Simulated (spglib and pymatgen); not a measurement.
**SmMgAu: a form to analyse**

Input:

```
CELL_PARAMETERS angstrom
      7.67739     0.00000     0.00000
     -3.83870     6.64881     0.00000
      0.00000     0.00000     4.13411
ATOMIC_POSITIONS crystal
  Sm 0.58626 0.00000 0.00000
  Sm 0.41374 0.41374 0.00000
  Sm 0.00000 0.58626 0.00000
  Mg 0.24262 0.00000 0.50000
  Mg 0.75738 0.75738 0.50000
  Mg 0.00000 0.24262 0.50000
  Au 0.33333 0.66667 0.50000
  Au 0.66667 0.33333 0.50000
  Au 0.00000 0.00000 0.00000
```

### Question
Reduce this cell to its standard setting and name the space group.

### Answer
Hexagonal, point group -6m2, Pearson symbol hP9; the primitive cell holds 9 atoms. Sites, in one of the equivalent choices of origin:

Space group P-62m (No. 189); a = b = 7.6774 Å, c = 4.1341 Å, α = β = 90.00°, γ = 120.00°

```tsv
atom	site	symmetry	x	y	z
Sm	3f	m2m	0.0000	0.5863	0.0000
Mg	3g	m2m	0.7574	0.7574	0.5000
Au	2d	-6..	0.3333	0.6667	0.5000
Au	1a	-62m	0.0000	0.0000	0.0000
```

Structure: Materials Project mp-1205979, relaxed with DFT. Analysis: spglib and pymatgen, 0.01 Å.
